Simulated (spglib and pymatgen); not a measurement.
Space group P6₃/mmc (No. 194); a = b = 7.286 Å, c = 18.177 Å, α = β = 90.00°, γ = 120.00°

```
atom  site  symmetry       x       y       z
----  ----  --------  ------  ------  ------
Cs      2b      -6m2  0.0000  0.0000  0.2500
Cs      4f       3m.  0.3333  0.6667  0.0734
Cr      4f       3m.  0.6667  0.3333  0.1625
Cl      6h       mm2  0.5197  0.0394  0.2500
Cl     12k       .m.  0.3609  0.1804  0.0948
```

Treat the ions as point charges Cs +1, Cr +3, Cl -1: what are the Madelung potentials and the lattice sum per formula unit?

Ewald energy -125.52 eV per Cs3Cr2Cl9 (-12110 kJ/mol). Potentials: Cs (2b) -6.91 V, Cs (4f) -8.00 V, Cr (4f) -22.38 V, Cl (6h) 13.11 V, Cl (12k) 9.09 V (zero of potential: the cell average). This is the point-charge term alone, without repulsion, polarisation or covalency.

Structure: Materials Project mp-1193179, relaxed with DFT. Analysis: spglib and pymatgen, 0.01 Å.
